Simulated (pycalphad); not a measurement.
Source of the numbers: pycalphad with the COST 507 light-alloy database (1999); pressure 1 atm. The database dates from 1999; later assessments differ in places, in temperatures and in the compounds included. Phase fractions are per mole of atoms.

Problem. Give the equilibrium state of Al-13.62Sn-2.88Zn (at.%) at 560 K.

Solution. 
```
T = 560.00 K, P = 101325 Pa, N = 1 mol of atoms
G = -20582 J/mol, H = 8460 J/mol, S = 51.86 J/(mol K)  (SER reference)
chemical potentials (J/mol): Al -18264, Sn -32473, Zn -31560
phase             fraction      x(Al)      x(Sn)      x(Zn)
FCC_A1              0.8484     0.9777    0.00011     0.0222
LIQUID              0.1516     0.0369     0.8975     0.0656
```

Problem. Give the equilibrium state of Al-13.62Sn-2.88Zn (at.%) at 440 K.

Solution. fcc, fraction 0.863, with <0.01 Sn, 3.3 Zn at.%; bct (Sn), fraction 0.137, with 99.14 Sn, 0.43 Zn at.%.

FCC_A1 is fcc.
